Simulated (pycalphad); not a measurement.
An equivalent pycalphad script:

```python
from pycalphad import Database, equilibrium, calculate, variables as v
import numpy as np
db = Database('COST507.tdb')
comps = ['MG', 'AL', 'CU', 'VA']
phases = ['ALCU_DELTA', 'ALCU_EPSILON', 'ALCU_ETA', 'ALCU_PRIME', 'ALCU_THETA', 'ALCU_ZETA', 'ALMG_BETA', 'ALMG_EPS', 'ALMG_GAMMA', 'BCC_A2', 'CUMG2', 'FCC_A1', 'GAMMA_D83', 'GAMMA_H', 'HCP_A3', 'LAVES_C15', 'LAVES_C36', 'LIQUID', 'QPHASE', 'SPHASE', 'TAU', 'VPHASE']
eq = equilibrium(db, comps, phases, {v.X('AL'): 0.0339, v.X('CU'): 0.0018, v.T: np.arange(1050, 349, -25), v.P: 101325, v.N: 1}, output=['HM', 'SM'])
```

All values are pycalphad results on the COST 507 light-alloy database (1999) (1 atm), not direct measurements. The data set is of 1999 and partly superseded. Amounts are mole fractions of atoms. Kinetics are ignored, which matters at the lower temperatures.

Results at three of the temperatures:

```
T = 1000.00 K, P = 101325 Pa, N = 1 mol of atoms
G = -48362 J/mol, H = 28497 J/mol, S = 76.86 J/(mol K)  (SER reference)
chemical potentials (J/mol): Mg -47402, Al -71816, Cu -120963
phase             fraction      x(Mg)      x(Al)      x(Cu)
LIQUID              1.0000     0.9643     0.0339     0.0018
```

```
T = 875.00 K, P = 101325 Pa, N = 1 mol of atoms
G = -39156 J/mol, H = 18144 J/mol, S = 65.49 J/(mol K)  (SER reference)
chemical potentials (J/mol): Mg -38478, Al -55361, Cu -96950
phase             fraction      x(Mg)      x(Al)      x(Cu)
HCP_A3              0.7632     0.9792     0.0208   1.83e-05
LIQUID              0.2368     0.9164     0.0760     0.0075
```

```
T = 525.00 K, P = 101325 Pa, N = 1 mol of atoms
G = -19350 J/mol, H = 6082 J/mol, S = 48.44 J/(mol K)  (SER reference)
chemical potentials (J/mol): Mg -19078, Al -24342, Cu -71548
phase             fraction      x(Mg)      x(Al)      x(Cu)
HCP_A3              0.9904     0.9700     0.0300    4.1e-08
QPHASE              0.0096     0.3750     0.4375     0.1875
```

Changes of the phase set, refined by bisection:

```tsv
T (°C)	phases above	phases below
629.2	liquid	hcp + liquid
507.9	hcp + liquid	hcp + LAVES_C15 + liquid
505.5	hcp + LAVES_C15 + liquid	hcp + LAVES_C15
484.4	hcp + LAVES_C15	hcp + LAVES_C15 + LAVES_C36
483.5	hcp + LAVES_C15 + LAVES_C36	hcp + LAVES_C36
359.9	hcp + LAVES_C36	hcp + LAVES_C36 + QPHASE
353.3	hcp + LAVES_C36 + QPHASE	hcp + QPHASE
238.2	hcp + QPHASE	hcp + QPHASE + TAU
226.4	hcp + QPHASE + TAU	hcp + TAU
191.3	hcp + TAU	ALMG_GAMMA + hcp + TAU
```

Database names, with the compositions (at.%) that they take in these runs: LAVES_C15: Cu 36 Mg 34 Al 30; LAVES_C36: Al 34-36 Mg 33 Cu 30-32; QPHASE: Al 44 Mg 38 Cu 19; TAU: Al 48-50 Mg 40 Cu 10; ALMG_GAMMA: Mg 59 Al 41. HCP_A3 is hcp.
